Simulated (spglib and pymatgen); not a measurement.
# BaGdCuTe₃ structure problem

```yaml
crystal:
  lattice:
    - [2.23163, -7.49704, 0.00000]
    - [2.23163, 7.49704, 0.00000]
    - [0.00000, 0.00000, 11.55577]
  atoms:
    - { symbol: Ba, position: [0.25087, 0.74913, 0.25000] }
    - { symbol: Ba, position: [0.74913, 0.25087, 0.75000] }
    - { symbol: Gd, position: [0.00000, 0.00000, 0.50000] }
    - { symbol: Gd, position: [0.00000, 0.00000, 0.00000] }
    - { symbol: Cu, position: [0.53293, 0.46707, 0.25000] }
    - { symbol: Cu, position: [0.46707, 0.53293, 0.75000] }
    - { symbol: Te, position: [0.63690, 0.36310, 0.43504] }
    - { symbol: Te, position: [0.36310, 0.63690, 0.56496] }
    - { symbol: Te, position: [0.36310, 0.63690, 0.93504] }
    - { symbol: Te, position: [0.63690, 0.36310, 0.06496] }
    - { symbol: Te, position: [0.93203, 0.06797, 0.25000] }
    - { symbol: Te, position: [0.06797, 0.93203, 0.75000] }
```

**Question.** Give it as an XYZ file.

**Answer.** 
```xyz
12
Lattice="2.2316 -7.4970 0.0000 2.2316 7.4970 0.0000 0.0000 0.0000 11.5558" Properties=species:S:1:pos:R:3 pbc="T T T"
Ba     2.2316     3.7355     2.8889
Ba     2.2316    -3.7355     8.6668
Gd     0.0000     0.0000     5.7779
Gd     0.0000     0.0000     0.0000
Cu     2.2316    -0.4938     2.8889
Cu     2.2316     0.4938     8.6668
Te     2.2316    -2.0527     5.0272
Te     2.2316     2.0527     6.5285
Te     2.2316     2.0527    10.8051
Te     2.2316    -2.0527     0.7507
Te     2.2316    -6.4779     2.8889
Te     2.2316     6.4779     8.6668
```

Structure: Materials Project mp-1095273, relaxed with DFT. Analysis: spglib and pymatgen, 0.01 Å.
